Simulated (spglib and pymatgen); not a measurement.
# YLuCr2O8: a form to analyse

YLuCr2O8: tetragonal, a = 7.1554 Å, b = 7.1554 Å, c = 6.2593 Å, α = 90.00°, β = 90.00°, γ = 90.00°.

**Question.** Compute d for (1 0 -1) and (102) and their interplanar angle.

**Answer.** d(1 0 -1) = 4.711 Å, d(102) = 2.867 Å, angle between normals 115.2°; both lie in the zone [0 -1 0].

**Question.** Compute d for (332) and (3 1 -1) and their interplanar angle.

**Answer.** d(332) = 1.485 Å, d(3 1 -1) = 2.128 Å, angle between normals 54.6°; both lie in the zone [-5 9 -6].

**Question.** Give the spacings of the planes (-1 -1 3) and (2 1 -2) and the angle between them.

**Answer.** d(-1 -1 3) = 1.929 Å, d(2 1 -2) = 2.237 Å, angle between normals 156.0°; both lie in the zone [-1 4 1].

The structure is the DFT-relaxed one (GGA, GGA+U or r2SCAN) of Materials Project entry mp-1215972. Analysis: spglib and pymatgen, 0.01 Å.
